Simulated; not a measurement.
**Worked example: self-consistent single point of GaN (P1, 2 atoms in the cell) in the unnamed code**

Method: HSE06, default PAW files made with PBE (plane waves; the unnamed code).

This input was run:

Input for the unnamed code:
```yaml
crystal:
  lattice:
    - [0.000000, 2.253500, 2.253500]
    - [2.253500, 0.000000, 2.253500]
    - [2.253500, 2.253500, 0.000000]
  atoms:
    - { symbol: Ga, position: [-0.002579, 0.005528, -0.002148] }
    - { symbol: N, position: [0.752579, 0.744472, 0.752148] }
basis:
  ecutwfc: 420.0 eV
kpoints:
  mp_grid: { grid: [6, 6, 6] }
hamiltonian:
  xc: hse06
  pseudopotentials: { kind: paw }
scf:
  occupations: { method: gaussian, width: 0.01 eV }
output:
  forces: true
  eigenvalues: true
  stress: true
```

Output (repeated stretches shortened):

```
WARN output.stress: scf.convergence.dr2_threshold = 1e-7 eV (the SCF's general default) is looser than the 2e-10 eV advised for a printed stress (1e-10 eV for …
WARN output.stress: scf.exx.energy_threshold = 1e-6 eV is looser than the 2e-8 eV advised for a stress under a hybrid functional (1e-8 eV for each atom of the …
WARN dft: RAYON_NUM_THREADS=1 ignored (pool sized by the plan → 1); use --threads N
Pseudopotentials: kind: paw
Pseudopotential: Ga, paw, valence charge 13
Pseudopotential: N, paw, valence charge 5
Crystal: 2 atoms, lattice volume = 22.888 Å³
Basis set: ecut = 420 eV, 459 PW (Γ), exchange–correlation on 48×48×48 points (8 copies of the dense FFT grid, shifted against one another)
Bands: 13, of which v1, the nominal top of the filled ones, is band 9 counted from 1 (8 counted from 0)
Symmetry: 1 space group operations
Space group: P1 (ITA 1), of the structure as read, at distance tolerance 2.8e-5 Å
k-points: 112 of 216 (time reversal used)
PAW frozen core: Ga, regenerated for the run's functional, and the local potential with it
PAW frozen core: N, regenerated for the run's functional, and the local potential with it
Initial density: superposition of atomic densities (neutral atoms: chi_scale 0, normalization atom), corrected by the library's trained network
Initial wavefunctions: pseudopotential atomic-orbital guess
Eigensolver: davidson
Functional: x = pbe(κ = 0.804, μ = 0.2195149727645171), c = pbe(β = 0.06672455060314922), warm-up for x = pbe(κ = 0.804, μ = 0.2195149727645171) + 0.25 (exact − pbe) at short range (hse, ω = 0.20786987370883472 Å⁻¹), c = pbe(β = [...]
   [... inner SCF lines left out ...]
SCF 1 stopped early in 2 iterations: F = -4167.892185 eV  dr2 = 1.16e-5
Functional: x = pbe(κ = 0.804, μ = 0.2195149727645171) + 0.25 (exact − pbe) at short range (hse, ω = 0.20786987370883472 Å⁻¹), c = pbe(β = 0.06672455060314922); HSE06 as pw.x's `hse` composes it (authors' and Libxc's form: `xc: wpbeh`)
Exchange kernel: α = 0.2500, screened, ω = 0.2079 Å⁻¹, Wigner–Seitz truncation, v(0) = 1042.3759 eV·Å³, q-mesh 6×6×6, nearest image of the exchange supercell L = 19.12 Å, pair-density grid 15×15×15, without the augmentation charges, whose exchange [...]
SCF 2 stopped early in 7 iterations: F = -4168.382955 eV  dr2 = 3.97e-7
hybrid outer 1: dexx = +8.740e-3 eV, tail = 2.70e-5 eV
Exchange kernel: α = 0.2500, screened, ω = 0.2079 Å⁻¹, Wigner–Seitz truncation, v(0) = 1042.3759 eV·Å³, q-mesh 6×6×6, nearest image of the exchange supercell L = 19.12 Å, pair-density grid 15×15×15, without the augmentation charges, whose exchange [...]
SCF 3 converged in 5 iterations: F = -4168.382693 eV  dr2 = 1.73e-10
hybrid outer 2: dexx = +4.117e-7 eV, tail = 1.23e-8 eV, Δε = 3.29e-3 eV (about 8.11e-5 eV left of the loop's levels), ΔF = 3.85e-4 eV/Å (tail 1.35e-4)
hybrid SCF converged: 2 outer / 12 inner (+2 warm-up), last move |dexx| = 4.12e-7 eV, tail = 1.23e-8 eV
Stability not checked (fock_operator)
Free energy (F): -4168.382693 eV
Frozen-core exchange: fock
Harris-Foulkes:  -4168.382693 eV  (|F-HF|=1.50e-10)
Internal energy: -4168.382693 eV  (E = F + TS)
E sigma→0 (E₀):  -4168.382693 eV
Fermi energy:    10.325659 eV
--- Per-component energies (eV) ---
  E_band       = -46.737045
  E_kinetic    = 246.606043
  E_local      = -1953.510132  (includes V_loc(G=0)·N_el)
  E_nonlocal   = 474.744383
  E_hartree    = 902.283302
  E_xc         = -103.546733
  E_vxc        = -107.118792  (∫ρ·V_xc dr)
  E_exx        = -61.984056  (= α·E_x^exact, valence–valence)
  E_paw        = -2085.707250  (= ΣΔE_a)
  E_vpaw       = -388.056816  (= ΣTr[D̂ρ^β])
  E_aug_tail   = 0.000127  (compensation charges beyond the density's cutoff)
  E_ewald      = -1587.358475
  E_core_change = 0.090099  (= ΣΔE_core)
  E_smearing   = -0.000000  (= −TS)
  E_closure    = -0.000000  (closes the sum)
  Σ components = -4168.382693   (vs F -4168.382693, Δ=0.00e0)
--- Forces (eV/Å), atoms counted from 1 ---
  atom   1  Ga    -0.21049045     0.28312572    -0.18806883
  atom   2  N      0.21048992    -0.28312364     0.18806542
  max |Σ_I F_I| component: 3.41e-6 eV/Å
--- Stress (GPa, compression-positive) ---
       -1.116029      -0.845874       1.266845
       -0.845874      -1.146811      -0.944798
        1.266845      -0.944798      -1.108348
  P = ⅓ Tr σ = -1.1237 GPa (-11.237 kbar)
  The stress holds the Pulay correction. Without it, at fixed plane waves, as pw.x and ABINIT print it: P = -1.5798 GPa
--- Band table (eV; the first three rows and the last of 112) ---
  k-point 0: bands = ["-8.6145", "-6.8736", "-6.8653", "-6.8634", "-6.5559", "-6.5557", "8.7456", "8.8495", "8.8686", "11.7827", "20.7114", "20.7235", "20.7997"]
  k-point 1: bands = ["-8.3847", "-6.8440", "-6.8346", "-6.6505", "-6.5577", "-6.5570", "6.4562", "8.4626", "8.5791", "13.4492", "19.6674", "21.0608", "21.2106"]
  k-point 2: bands = ["-8.1224", "-6.7978", "-6.7933", "-6.5405", "-6.5391", "-5.7249", "3.0888", "7.9375", "8.0852", "14.7055", "19.0985", "20.9026", "21.1611"]
  k-point 111: bands = ["-8.0725", "-6.7852", "-6.7829", "-6.5187", "-6.5166", "-4.8441", "1.3001", "7.6967", "7.8696", "14.8884", "19.2241", "20.5649", "20.8667"]
```

The run converged, with 14 iterations in all over 3 SCF loops.

The starting cell comes from a database of computed structures (which also holds hypothetical and non-ambient phases and stackings), without a prior relaxation at this level. Its atoms were displaced at random from the sites of space group no. 216. The unnamed code's pressure includes its estimate of the finite-basis (Pulay) stress.

Cost on one core of a shared machine: roughly 30 s.
